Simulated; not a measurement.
A self-consistent single point of the (001) slab of TiN (cut from a parent of space group no. 225; 8 atoms in the cell) with the unnamed code.

Computed with PBEsol, PAW files made with PBE (plane waves; the unnamed code).

```
TiN
1.0
    3.01312     0.00000     0.00000
   -3.01312     3.01312     0.00000
    0.00000     0.00000    20.39181
N Ti
4 4
Cartesian
  1.50656   1.50656   9.13060
  0.00000   0.00000   7.00000
  1.50656   1.50656  13.39181
  0.00000   0.00000  11.26122
  0.00000   0.00000   9.13060
  1.50656   1.50656   7.00000
  0.00000   0.00000  13.39181
  1.50656   1.50656  11.26122
```

Reference input (self-consistent single point, DFT, PBEsol, plane waves, PAW files made with PBE): basis.ecutwfc = 420 eV; kpoints.mp_grid.grid = 12 12 1; hamiltonian.xc = pbesol; hamiltonian.pseudopotentials = {kind: paw} (the program's default PAW files); scf.occupations.method = fermi_dirac; scf.occupations.width = 0.1 eV. This run's input differs from it in these lines:

Input for the unnamed code:
```diff
@@ -16,3 +16,3 @@
 basis:
-  ecutwfc: 420.0 eV
+  ecutwfc: 250.0 eV
 kpoints:
```

Output, abridged:

```
SCF iter   1: F=—  HF=-11427.939613 eV  |F-HF|=—  |Δ(HF+E_count)|=         —  Δρ=1.25e-1  dr2=5.02e1  ethr=3.10e-3  ⟨swp⟩=7.7  Hψ=5900  notcnv=0
all-band conjugate gradients solve this SCF's bands
preconditioner: auto → LDOS
SCF iter   2: F=—  HF=-11426.419479 eV  |F-HF|=—  |Δ(HF+E_count)|=    1.52e0  Δρ=1.58e-1  dr2=8.11e1  ethr=3.10e-3  ⟨swp⟩=5.2  Hψ=10904  notcnv=0
automatic band count: the SCF goes on with 50 bands, as 42 were too few: the levels above may hold too much charge
   [... lines left out ...]
SCF iter   8: F=—  HF=-11417.024302 eV  |F-HF|=—  |Δ(HF+E_count)|=   8.49e-5  Δρ=1.18e-4  dr2=5.29e-5  ethr=1.01e-6  ⟨swp⟩=2.2  Hψ=1922  notcnv=0
SCF iter   9: F=—  HF=-11417.023894 eV  |F-HF|=—  |Δ(HF+E_count)|=   4.08e-4  Δρ=2.89e-5  dr2=4.89e-6  ethr=7.79e-8  ⟨swp⟩=2.2  Hψ=2171  notcnv=0
SCF iter  10: F=—  HF=-11417.023896 eV  |F-HF|=—  |Δ(HF+E_count)|=   1.63e-6  Δρ=1.26e-5  dr2=3.02e-7  ethr=7.19e-9  ⟨swp⟩=2.5  Hψ=2051  notcnv=0
SCF iter  11: F=-11417.023896 eV  HF=-11417.023896 eV  |F-HF|=6.16e-8  |Δ(HF+E_count)|=   2.38e-8  Δρ=3.45e-6  dr2=2.66e-8  ethr=1.47e-10  ⟨swp⟩=12.5  Hψ=7156  notcnv=0
SCF 1 converged in 11 iterations: F = -11417.023896 eV  dr2 = 2.66e-8
Free energy (F): -11417.023896 eV
Internal energy: -11416.859297 eV  (E = F + TS)
E sigma→0 (E₀):  -11416.941596 eV
Entropy (-TS):   -0.164599 eV (-20.575 meV/atom)
Fermi energy:    5.385283 eV
--- Forces (eV/Å), atoms counted from 1 ---
  atom   1  N      0.00000000     0.00000000    -0.74956611
  atom   2  N     -0.00000000     0.00000000    -0.70139882
  atom   3  N      0.00000000     0.00000000     0.70139882
  atom   4  N     -0.00000000     0.00000000     0.74956611
  atom   5  Ti     0.00000000     0.00000000    -0.10620257
  atom   6  Ti    -0.00000000     0.00000000     2.47840338
  atom   7  Ti     0.00000000     0.00000000    -2.47840338
  atom   8  Ti     0.00000000     0.00000000     0.10620257
--- Stress (GPa, compression-positive) ---
      -12.282737       0.000000      -0.000000
        0.000000     -12.282737       0.000000
       -0.000000       0.000000      -7.935169
  P = ⅓ Tr σ = -10.8335 GPa (-108.335 kbar)
  The stress holds the Pulay correction. Without it, at fixed plane waves, as pw.x and ABINIT print it: P = -34.2707 GPa
```

The run converged in 11 iterations. Against the reference run the free energy rises by 703 meV/atom and the largest force goes from 2.182 to 2.478 eV/Å.

The starting cell has typed, rounded lattice constants, without a prior relaxation at this level. The slab is cut from that crystal, and its faces are unrelaxed. Its lattice was rescaled by up to half a per cent. Spin polarisation is off, so a magnetic state, if there is one, cannot be reached. Forces in this geometry exceed 1 eV/Å. The cutoff lies below the one recommended for these files.
